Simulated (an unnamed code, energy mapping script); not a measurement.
**RbGdSe2: energy mapping under PBE+U (6 eV)**

How strongly do the moments of RbGdSe2 couple under PBE+U (6 eV)? The plan is to run several orders and fit a Heisenberg model.

Program: the unnamed code. Level of theory: PBE with U = 6 eV on Gd f, ortho-atomic projectors; plane waves, U on orthogonalised atomic orbitals unless named otherwise, collinear spin, no spin–orbit coupling. Results are calculated unless marked as measured.

## (1) The structure

Symmetry: R-3m, No. 166, trigonal system. Conventional cell: a = 4.247 Å, b = 4.247 Å, c = 23.689 Å, α = 90.00°, β = 90.00°, γ = 120.00°. Rb has 6 Se at 3.41 Å nearest. Nearest to Gd lie 6 Se at 2.91 Å. Nearest to Se lie 3 Gd at 2.91 Å and 3 Rb at 3.41 Å. Farther neighbours and most contacts between anions are not listed.

A Hubbard U penalises fractional filling of the shell. It raises the cost of virtual hops to the neighbours, so couplings that rest on such hops usually weaken.

## (2) Which atoms carry moments

One run in the crystal's own cell, under PBE with U = 5.4 eV on Gd f, ortho-atomic projectors, shows which elements keep a moment. Transition or f elements with 0.3 μB or more enter the spin model; moments induced on other atoms do not.

The input, input.yaml:

```yaml
crystal:
  lattice:
    - [2.12365, 1.226089899, 7.896333333]
    - [-2.12365, 1.226089899, 7.896333333]
    - [0.0, -2.452179798, 7.896333333]
  atoms:
    - { symbol: Rb, position: [0.0, 0.0, 0.0] }
    - { symbol: Gd, position: [0.5, 0.5, 0.5], spin: 7.0 }
    - { symbol: Se, position: [0.23314, 0.23314, 0.23314] }
    - { symbol: Se, position: [0.76686, 0.76686, 0.76686] }
magnetization:
  spin_polarized: true
kpoints:
  mp_grid: { grid: [7, 7, 7] }
hamiltonian:
  xc: pbe
  hubbard:
    sites: [{ species: Gd, l: f, u_eff: 5.4 }]
    projectors: ortho-atomic
scf:
  occupations: { method: fermi_dirac, width: 0.05 }
output:
  eigenvalues: true
```

On the command line:

```
> dft run input.yaml --threads 4 --pin off --max-ram 8192MiB --backend cpu --events-out ev --progress --plain --runs-dir out
```

Numbers of over 12 decimals in the logs are rounded to 6 here.

Log:

```text
basis.fft_grid_basis auto: the FFT boxes are laid along the combinations [[1, 0, -1], [0, 1, -1], [0, 0, 1]] of the cell's own vectors, 4.247, 4.247 and 8.268 Å long. The dense box has 30×30×60 points. Along the cell's own vectors, as sized, it would have 60×60×60, 4.00 times as many. Of the 12 symmetry operations that the crystal satisfies within crystal.symmetry.tolerance (time reversal apart; of a slab, those that [...]
Engine: dft, aarch64-unknown-linux-gnu
Pseudopotentials: kind: paw
Pseudopotential: Rb, paw, valence charge 9, recommended cutoff 420 eV (normal), Rb.paw
Pseudopotential: Gd, paw, valence charge 18, recommended cutoff 420 eV (normal), Gd.paw
Pseudopotential: Se, paw, valence charge 16, recommended cutoff 420 eV (normal), Se.paw
Functional definition: PBE
  parameter kappa = 0.804
  parameter beta = 0.066725
  exchange = pbe_x(kappa = kappa, mu = beta*pi^2/3)
  correlation = pbe_c(beta = beta)
Crystal: 4 atoms, lattice volume = 123.362 Å³
Basis set: ecut = 420 eV, 2403 PW (Γ), FFT grids on a1−a3, a2−a3, a3
Bands: 40, of which v1, the nominal top of the filled ones, is band 30 counted from 1 (29 counted from 0)
Symmetry: 12 space group operations
Space group: R-3m (ITA 166), of the structure as read, at distance tolerance 5.0e-5 Å
Magnetic group: BNS 166.97 (UNI 1327), of the structure as read, at distance tolerance 5.0e-5 Å
k-points: 44 of 343
Non-local potential: Rb, projectors of the file, l = 0: 3, l = 1: 2, l = 2: 2
Non-local potential: Gd, projectors of the file, l = 0: 3, l = 1: 2, l = 2: 2, l = 3: 3
Non-local potential: Se, projectors of the file, l = 0: 2, l = 1: 2, l = 2: 3, l = 3: 1
PAW form: soft (Blöchl's): semilocal exchange-correlation on the pseudo side does not see the compensation charge
PAW one-centre angular grid: Rb, 110 points (default); XC on 64 Gauss nodes
PAW one-centre angular grid: Gd, 590 points (default); XC on 64 Gauss nodes
PAW one-centre angular grid: Se, 590 points (default); XC on 64 Gauss nodes
Initial density: superposition of atomic densities (chi_scale 0.1, normalization cell, long waves kept (reshape's long-wave potential 0.07 eV rms))
Starting moments: Σ|m| = 7 μB on 1 of 4 sites
Initial wavefunctions: pseudopotential atomic-orbital guess
Functional: x = pbe(κ = 0.804, μ = 0.219515), c = pbe(β = 0.066725)
SCF iter   1: F=—  HF=-23545.795324 eV  |F-HF|=—  |Δ(HF+E_count)|=         —  Δρ=3.40e-2 (↑3.40e-2 ↓2.45e-2)  dr2=6.39e0  dr2_m=1.77e-1  M=6.945 μB ∫|m|=7.020 μB  β_m=0.30  ethr=3.10e-3  ⟨swp⟩=7.1  Hψ=13645  notcnv=0  defer=1
Mixer restart at iter 1: flushing history
[...]
SCF iter   6: F=—  HF=-23544.478253 eV  |F-HF|=—  |Δ(HF+E_count)|=   6.56e-4  Δρ=3.98e-4 (↑2.88e-4 ↓3.98e-4)  dr2=6.36e-4  dr2_m=1.48e-5  M=7.000 μB ∫|m|=7.220 μB  β_m=0.82  ethr=7.80e-6  ⟨swp⟩=2.0  Hψ=6719  notcnv=0  defer=194
SCF iter   7: F=—  HF=-23544.478915 eV  |F-HF|=—  |Δ(HF+E_count)|=   6.61e-4  Δρ=1.11e-4 (↑9.92e-5 ↓1.11e-4)  dr2=8.46e-5  dr2_m=2.38e-7  M=7.000 μB ∫|m|=7.223 μB  β_m=0.91  ethr=1.08e-6  ⟨swp⟩=2.0  Hψ=5397  notcnv=0  defer=194
SCF iter   8: F=—  HF=-23544.479056 eV  |F-HF|=—  |Δ(HF+E_count)|=   1.42e-4  Δρ=4.19e-5 (↑2.63e-5 ↓4.19e-5)  dr2=8.99e-6  dr2_m=2.05e-7  M=7.000 μB ∫|m|=7.223 μB  β_m=0.95  ethr=1.43e-7  ⟨swp⟩=2.0  Hψ=5381  notcnv=0  defer=190
SCF iter   9: F=—  HF=-23544.479067 eV  |F-HF|=—  |Δ(HF+E_count)|=   1.03e-5  Δρ=9.68e-6 (↑9.35e-6 ↓9.68e-6)  dr2=8.34e-7  dr2_m=2.44e-8  M=7.000 μB ∫|m|=7.223 μB  β_m=0.98  ethr=1.52e-8  ⟨swp⟩=2.0  Hψ=5283  notcnv=0  defer=190
SCF iter  10: F=-23544.479068 eV  HF=-23544.479068 eV  |F-HF|=8.56e-9  |Δ(HF+E_count)|=   1.34e-6  Δρ=2.37e-6 (↑2.37e-6 ↓2.22e-6)  dr2=4.32e-8  dr2_m=8.65e-11  M=7.000 μB ∫|m|=7.223 μB  ethr=1.69e-10  ⟨swp⟩=9.7  Hψ=16148  notcnv=0
SCF 1 converged in 10 iterations: F = -23544.479068 eV  dr2 = 4.32e-8
[...]
SCF converged after 10 iterations
Magnetization: 7.0000 μB (33.0000 up, 26.0000 down)
Absolute magnetization: 7.2185 μB (∫|ρ↑−ρ↓|, with the PAW one-centre terms)
Spin contamination: 0.0125 ħ² per cell (⟨S²⟩ above its minimum at these occupations)
Per-site moments (μB) at R_I (Å): [(-0.00277407, 1.407743), (7.008580, 1.202126), (-0.041112, 1.202126), (-0.041112, 1.202126)]
Free energy (F): -23544.479068 eV
Harris-Foulkes:  -23544.479068 eV  (|F-HF|=8.56e-9)
Internal energy: -23544.479068 eV  (E = F + TS)
E sigma→0 (E₀):  -23544.479068 eV
Fermi energy:    8.157996 eV
--- Per-component energies (eV) ---
  E_band       = -927.610346
  E_kinetic    = 836.977675
  E_local      = -8984.831549  (includes V_loc(G=0)·N_el)
  E_nonlocal   = -734.557681
  E_hartree    = 4131.623833
  E_xc         = -576.102518
  E_vxc        = -591.135623  (∫ρ·V_xc dr)
  E_hubbard    = 0.134189  (on-site DFT+U / exact-exchange correction)
  E_vhub       = -18.728308  (the Hubbard potential's part of the band-sum identity)
  E_paw        = -12887.167398  (= ΣΔE_a)
  E_vpaw       = 301.412958  (= ΣTr[D̂ρ^β])
  E_aug_tail   = -0.001177  (compensation charges beyond the density's cutoff)
  E_ewald      = -5330.554442
  E_smearing   = -0.000000  (= −TS)
  E_closure    = 0.000000  (closes the sum)
  Σ components = -23544.479068   (vs F -23544.479068, Δ=0.00e0)
--- Band table (eV; the first three rows and the last of 88) ---
  k-point 0 ↑: bands = [... 26 lower, 0.1756, 4.2510, 5.5590, 5.5590, 7.0462, 7.3377, 7.3377, 9.9670, ... 6 higher]
  k-point 1 ↑: bands = [... 26 lower, 0.1690, 4.4712, 5.3957, 5.6335, 6.4602, 7.0452, 7.0660, 9.8305, ... 6 higher]
  k-point 2 ↑: bands = [... 26 lower, 0.1640, 4.7424, 5.1450, 5.5721, 5.7618, 6.6679, 6.7880, 9.5210, ... 6 higher]
  k-point 43 ↓: bands = [... 26 lower, 10.2239, 10.7242, 10.7377, 10.7950, 10.8090, 10.8280, 10.8496, 10.8864, ... 6 higher]
Occupation matrices written to <dir>
```

Wall time 8.8 s (4 threads of Arm Neoverse V1, shared host); peak memory 0.73 GiB.

Spin moment in the sphere by atom:

| atom | spin moment in the sphere (μB) |
| --- | --- |
| Rb1 | 0.00 |
| Gd2 | 7.01 |
| Se3 | -0.04 |
| Se4 | -0.04 |

The run ends ferromagnetic; Gd carries the moments.

## (3) Seed run in the crystal's own cell

A corrected shell can settle in several orbital fillings. One parallel run, with an occupation width a fifth wider than the orders use, therefore is to supply the occupation matrices. All orders start from them.

input.yaml: that of step 2 with these lines changed.

```diff
@@ -17,6 +17,6 @@
   hubbard:
-    sites: [{ species: Gd, l: f, u_eff: 5.4 }]
+    sites: [{ species: Gd, l: f, u_eff: 6.0 }]
     projectors: ortho-atomic
 scf:
-  occupations: { method: fermi_dirac, width: 0.05 }
+  occupations: { method: fermi_dirac, width: 0.06 }
 output:
```

Log:

```text
[...]
Crystal: 4 atoms, lattice volume = 123.362 Å³
Basis set: ecut = 420 eV, 2403 PW (Γ), FFT grids on a1−a3, a2−a3, a3
Bands: 40, of which v1, the nominal top of the filled ones, is band 30 counted from 1 (29 counted from 0)
Symmetry: 12 space group operations
[...]
k-points: 44 of 343
[...]
Starting moments: Σ|m| = 7 μB on 1 of 4 sites
[...]
SCF iter   1: F=—  HF=-23545.693436 eV  |F-HF|=—  |Δ(HF+E_count)|=         —  Δρ=3.39e-2 (↑3.39e-2 ↓2.45e-2)  dr2=6.20e0  dr2_m=1.94e-1  M=6.943 μB ∫|m|=7.040 μB  β_m=0.30  ethr=3.10e-3  ⟨swp⟩=7.1  Hψ=13665  notcnv=0  defer=1
[...]
SCF iter  10: F=-23544.464887 eV  HF=-23544.464887 eV  |F-HF|=4.38e-9  |Δ(HF+E_count)|=   1.14e-6  Δρ=2.57e-6 (↑2.57e-6 ↓2.39e-6)  dr2=4.66e-8  dr2_m=1.11e-10  M=7.000 μB ∫|m|=7.232 μB  ethr=1.69e-10  ⟨swp⟩=9.6  Hψ=15704  notcnv=0
SCF 1 converged in 10 iterations: F = -23544.464887 eV  dr2 = 4.66e-8
[...]
SCF converged after 10 iterations
Magnetization: 7.0000 μB (33.0000 up, 26.0000 down)
Absolute magnetization: 7.2271 μB (∫|ρ↑−ρ↓|, with the PAW one-centre terms)
[...]
Per-site moments (μB) at R_I (Å): [(-0.00292569, 1.407743), (7.012420, 1.202126), (-0.042541, 1.202126), (-0.042541, 1.202126)]
Free energy (F): -23544.464887 eV
[...]
Internal energy: -23544.464887 eV  (E = F + TS)
E sigma→0 (E₀):  -23544.464887 eV
Entropy (-TS):   -0.000000 eV (-0.000 meV/atom)
Fermi energy:    8.155910 eV
[...]
--- Band table (eV; the first three rows and the last of 88) ---
  k-point 0 ↑: bands = [... 26 lower, -0.1495, 4.2509, 5.5577, 5.5577, 7.0461, 7.3374, 7.3374, 9.9600, ... 6 higher]
  k-point 1 ↑: bands = [... 26 lower, -0.1564, 4.4710, 5.3946, 5.6322, 6.4594, 7.0454, 7.0655, 9.8245, ... 6 higher]
  k-point 2 ↑: bands = [... 26 lower, -0.1642, 4.7416, 5.1446, 5.5716, 5.7607, 6.6673, 6.7884, 9.5158, ... 6 higher]
  k-point 43 ↓: bands = [... 26 lower, 10.2460, 10.8898, 10.8992, 11.0544, 11.0754, 11.0867, 11.0962, 11.1523, ... 6 higher]
Occupation matrices written to <dir>
```

The job ended after 7.9 s (4 threads; peak memory 0.72 GiB).

This step gave:

```yaml
final_state: ferromagnetic
electrons_in_the_corrected_shells: 7.031 e
largest_moment: 7.012 μB
```

## (4) Run 1 (parallel; cell A, 8 atoms)

Each cell gets its own parallel run on the same mesh, so that most of the mesh error cancels in the differences.

The input, input.yaml:

```yaml
crystal:
  lattice:
    - [-4.2473, 0.0, 0.0]
    - [0.0, 7.356539394, 0.0]
    - [2.12365, -1.226089899, -7.896333333]
  atoms:
    - { symbol: Rb, position: [0.0, 0.0, 0.0] }
    - { symbol: Rb, position: [0.5, 0.5, 0.0] }
    - { symbol: Gd, position: [0.25, 0.75, 0.5], spin: 7.0 }
    - { symbol: Gd, position: [0.75, 0.25, 0.5], spin: 7.0 }
    - { symbol: Se, position: [0.65029, 0.88343, 0.30058] }
    - { symbol: Se, position: [0.15029, 0.38343, 0.30058] }
    - { symbol: Se, position: [0.84971, 0.61657, 0.69942] }
    - { symbol: Se, position: [0.34971, 0.11657, 0.69942] }
magnetization:
  spin_polarized: true
kpoints:
  mp_grid: { grid: [6, 4, 6] }
hamiltonian:
  xc: pbe
  hubbard:
    sites:
      - { species: Gd, l: f, u_eff: 6.0 }
      - { site: 2, l: f, u_eff: 6.0, starting_ns: [{ spin: up, occupation_matrix: gd2_major }, { spin: down, occupation_matrix: gd2_minor }] }
      - { site: 3, l: f, u_eff: 6.0, starting_ns: [{ spin: up, occupation_matrix: gd2_major }, { spin: down, occupation_matrix: gd2_minor }] }
    projectors: ortho-atomic
    occupation_matrices:
      gd2_major:
        matrix:
          - [0.999, 0.0, 0.0, 0.0, 0.0, 0.0, 0.0]
          - [0.0, 0.999, 0.0, 0.0, 0.0, 0.0, 0.0]
          - [0.0, 0.0, 0.999, 0.0, 0.0, 0.0, 0.0]
          - [0.0, 0.0, 0.0, 0.999, 0.0, 0.0, 0.0]
          - [0.0, 0.0, 0.0, 0.0, 0.999, 0.0, 0.0]
          - [0.0, 0.0, 0.0, 0.0, 0.0, 0.999, 0.0]
          - [0.0, 0.0, 0.0, 0.0, 0.0, 0.0, 0.999]
      gd2_minor:
        matrix:
          - [0.005, 0.0, 0.0, 0.0, 0.0, 0.0, 0.005]
          - [0.0, 0.004, 0.0, 0.0, -0.002, 0.0, 0.0]
          - [0.0, 0.0, 0.004, -0.002, 0.0, 0.0, 0.0]
          - [0.0, 0.0, -0.002, 0.008, 0.0, 0.0, 0.0]
          - [0.0, -0.002, 0.0, 0.0, 0.008, 0.0, 0.0]
          - [0.0, 0.0, 0.0, 0.0, 0.0, 0.003, 0.0]
          - [0.005, 0.0, 0.0, 0.0, 0.0, 0.0, 0.007]
scf:
  occupations: { method: fermi_dirac, width: 0.05 }
output:
  eigenvalues: true
  write_density: true
  write_potential: true
  elf: true
  volumetric_format: npy
```

Log:

```text
[...]
Crystal: 8 atoms, lattice volume = 246.724 Å³
Basis set: ecut = 420 eV, 4811 PW (Γ)
Bands: 80, of which v1, the nominal top of the filled ones, is band 59 counted from 1 (58 counted from 0)
Symmetry: 8 space group operations
[...]
k-points: 47 of 144
[...]
Starting moments: Σ|m| = 14 μB on 2 of 8 sites
[...]
SCF iter   1: F=—  HF=-47091.594776 eV  |F-HF|=—  |Δ(HF+E_count)|=         —  Δρ=3.45e-2 (↑3.45e-2 ↓2.74e-2)  dr2=9.35e0  dr2_m=8.71e-1  M=14.000 μB ∫|m|=14.347 μB  β_m=1.00  ethr=3.10e-3  ⟨swp⟩=6.3  Hψ=26975  notcnv=0  defer=35
[...]
SCF iter   5: F=—  HF=-47088.909525 eV  |F-HF|=—  |Δ(HF+E_count)|=   2.38e-2  Δρ=1.04e-3 (↑1.04e-3 ↓9.70e-4)  dr2=1.24e-2  dr2_m=4.37e-5  M=14.000 μB ∫|m|=14.470 μB  β_m=0.30  ethr=8.97e-5  ⟨swp⟩=3.1  Hψ=13177  notcnv=0  defer=669
[...]
spin-set hold released at iteration 5 (site moments contracting): the magnetisation degrees of freedom join the quasi-Newton model from the next iteration; the mixer history was flushed
SCF iter   6: F=—  HF=-47088.916425 eV  |F-HF|=—  |Δ(HF+E_count)|=   6.90e-3  Δρ=8.03e-4 (↑8.03e-4 ↓7.27e-4)  dr2=6.94e-3  dr2_m=5.47e-5  M=14.000 μB ∫|m|=14.467 μB  β_m=0.61  ethr=1.05e-5  ⟨swp⟩=2.0  Hψ=12874  notcnv=0  defer=675
[...]
SCF iter  12: F=-47088.929616 eV  HF=-47088.929616 eV  |F-HF|=3.35e-8  |Δ(HF+E_count)|=   9.90e-7  Δρ=1.31e-6 (↑1.27e-6 ↓1.31e-6)  dr2=3.49e-8  dr2_m=2.59e-11  M=14.000 μB ∫|m|=14.464 μB  ethr=8.47e-11  ⟨swp⟩=11.5  Hψ=34735  notcnv=0
SCF 1 converged in 12 iterations: F = -47088.929616 eV  dr2 = 3.49e-8
[...]
SCF converged after 12 iterations
Magnetization: 14.0000 μB (66.0000 up, 52.0000 down)
Absolute magnetization: 14.4543 μB (∫|ρ↑−ρ↓|, with the PAW one-centre terms)
[...]
Per-site moments (μB) at R_I (Å): [(-0.00292427, 1.407743), (-0.00292427, 1.407743), (7.012440, 1.202126), (7.012440, 1.202126), (-0.042571, 1.202126), (-0.042571, 1.202126), (-0.042571, 1.202126), (-0.042571, 1.202126)]
Free energy (F): -47088.929616 eV
[...]
Internal energy: -47088.929616 eV  (E = F + TS)
E sigma→0 (E₀):  -47088.929616 eV
Fermi energy:    8.152206 eV
[...]
--- Specified on-site occupations, and those of the state reported ---
  electrons in the specified blocks: 14.0640 specified, 14.0622 found
  site 2 (l=f) ↓: largest change of an orbital's occupation 0.0008; electrons 0.0390 specified, 0.0382 found; spectral distance 0.0011
[...]
site 3 (l=f) ↑: largest change of an orbital's occupation 0.0001; electrons 6.9930 specified, 6.9929 found; spectral distance 0.0001
[...]
--- Band table (eV; the first three rows and the last of 94) ---
  k-point 0 ↑: bands = [... 55 lower, 4.3171, 5.1397, 5.5577, 5.5578, 5.7830, 5.8362, 6.1430, 6.4930, ... 17 higher]
  k-point 1 ↑: bands = [... 55 lower, 4.3359, 5.1988, 5.5684, 5.5686, 5.7591, 5.7797, 6.2569, 6.5252, ... 17 higher]
  k-point 2 ↑: bands = [... 55 lower, 4.5400, 5.3094, 5.5908, 5.5909, 5.6850, 5.7164, 6.3966, 6.4599, ... 17 higher]
  k-point 46 ↓: bands = [... 55 lower, 10.9632, 11.0037, 11.0213, 11.0261, 11.0263, 11.0637, 11.0778, 11.0796, ... 17 higher]
Occupation matrices written to <dir>
```

Elapsed: 39 s, on 4 threads; peak memory 1.8 GiB; 2.6 min of CPU time.

Spin moment in the sphere by atom:

| atom | spin moment in the sphere (μB) |
| --- | --- |
| Rb1 | 0.00 |
| Rb2 | 0.00 |
| Gd3 | 7.01 |
| Gd4 | 7.01 |
| Se5 | -0.04 |
| Se6 | -0.04 |
| Se7 | -0.04 |
| Se8 | -0.04 |

The run ends ferromagnetic.

Spin density in the ab plane at fractional z = 0.000, with atoms of Rb within 0.2 Å of it.

Values in units of 1e-4 e/Å³, 24 rows by 14 columns, each cell a mean:
```
-4.6 -5.6 -3.5 -0.6  0.1 -0.1 -0.4 -0.5 -0.3  0.0  0.1 -1.3 -4.7 -5.5
-5.2 -4.2 -1.7 -0.1  0.1 -0.2 -0.5 -0.6 -0.4 -0.1  0.1 -0.4 -2.7 -4.8
-1.6 -0.9 -0.1  0.1 -0.1 -0.4 -0.6 -0.6 -0.5 -0.2  0.0  0.1 -0.4 -1.2
 0.0  0.1  0.1  0.0 -0.2 -0.5 -0.7 -0.7 -0.6 -0.4 -0.2  0.0  0.1  0.1
 0.0  0.0 -0.2 -0.3 -0.4 -0.6 -0.6 -0.7 -0.6 -0.5 -0.4 -0.2 -0.1  0.0
-0.3 -0.4 -0.4 -0.5 -0.5 -0.5 -0.5 -0.5 -0.5 -0.5 -0.5 -0.4 -0.4 -0.4
-0.6 -0.6 -0.5 -0.4 -0.3 -0.2 -0.1 -0.1 -0.2 -0.3 -0.4 -0.5 -0.6 -0.6
-0.7 -0.6 -0.5 -0.3 -0.1  0.1  0.1  0.1  0.1  0.0 -0.1 -0.3 -0.5 -0.7
-0.7 -0.6 -0.3  0.0  0.1  0.0 -0.5 -0.7 -0.3  0.1  0.1 -0.1 -0.4 -0.6
-0.6 -0.4 -0.1  0.1 -0.1 -1.8 -3.6 -4.1 -3.1 -1.0  0.0  0.1 -0.2 -0.5
-0.5 -0.3  0.0  0.1 -1.0 -4.2 -5.7 -5.5 -5.5 -2.9 -0.4  0.1 -0.2 -0.4
-0.5 -0.3  0.0  0.0 -1.7 -5.3 -4.6 -2.7 -5.3 -4.1 -0.8  0.1 -0.1 -0.4
-0.5 -0.3  0.0  0.1 -1.4 -4.9 -5.4 -4.4 -5.6 -3.6 -0.6  0.1 -0.1 -0.4
-0.6 -0.4 -0.1  0.1 -0.4 -2.5 -4.6 -5.1 -4.1 -1.5 -0.1  0.1 -0.2 -0.5
-0.6 -0.5 -0.2  0.0  0.1 -0.5 -1.4 -1.8 -1.1 -0.2  0.1  0.0 -0.4 -0.6
-0.7 -0.6 -0.4 -0.2  0.0  0.1  0.1  0.1  0.1  0.1 -0.1 -0.3 -0.5 -0.7
-0.7 -0.6 -0.5 -0.4 -0.2 -0.1  0.0  0.0  0.0 -0.2 -0.3 -0.4 -0.6 -0.6
-0.5 -0.5 -0.5 -0.5 -0.4 -0.4 -0.4 -0.3 -0.4 -0.4 -0.5 -0.5 -0.5 -0.5
-0.1 -0.2 -0.2 -0.4 -0.5 -0.6 -0.6 -0.6 -0.6 -0.5 -0.4 -0.3 -0.2 -0.1
 0.2  0.1  0.0 -0.1 -0.3 -0.5 -0.7 -0.7 -0.6 -0.5 -0.3 -0.1  0.1  0.1
-0.8 -0.4  0.1  0.1 -0.1 -0.4 -0.6 -0.7 -0.6 -0.3  0.0  0.1 -0.1 -0.6
-4.0 -2.9 -0.9  0.1  0.1 -0.2 -0.5 -0.6 -0.5 -0.1  0.1 -0.1 -1.6 -3.4
-5.4 -5.5 -3.0 -0.4  0.1 -0.2 -0.4 -0.5 -0.3  0.0  0.1 -1.1 -4.3 -5.7
-2.8 -5.3 -4.1 -0.8  0.1 -0.1 -0.4 -0.5 -0.3  0.0  0.0 -1.7 -5.2 -4.6
```
Columns run along a (4.2 Å), rows up along b (7.4 Å). Atoms in or near the plane, at fractional coordinates: Rb at (0.00, 0.00), Rb at (0.50, 0.50).

ELF in the ab plane at fractional z = 0.000, with atoms of Rb within 0.2 Å of it. It is the smooth field of the valence electrons, not physical close to the nuclei.

Ten even steps from '0' (0.01) to '9' (0.86), each cell a mean:
```
36995100027995
89984000015999
99851000002699
77410000000257
21000000000012
00000000000000
00000001000000
00001355531000
00015899974000
00148999997300
00279975899500
00279820599610
00279952699510
00159999998300
00037999985100
00002577641000
00000122100000
00000000000000
10000000000001
55200000000135
99741000002589
99973000004899
57995000027996
05996100027983
```
Columns run along a (4.2 Å), rows up along b (7.4 Å). Atoms in or near the plane, at fractional coordinates: Rb at (0.00, 0.00), Rb at (0.50, 0.50).

[end of part 1 of 3]

[Logs and program files are shortened in this print: banners, set-up blocks, solver, clock and traceback lines can be left out without a mark of their own.]

[Logs are printed without paths, hosts, clocks, repeated set-up lines and the standing remarks that a program may print on its own settings, such as how far it seeks lower states.]

[Hosts, paths, dates, database ids (printed as entryN), source tags and the programs' standing remarks are cut or masked in the printed files.]

[Where a cell is said to come from a database of computed structures, the database is the Materials Project.]
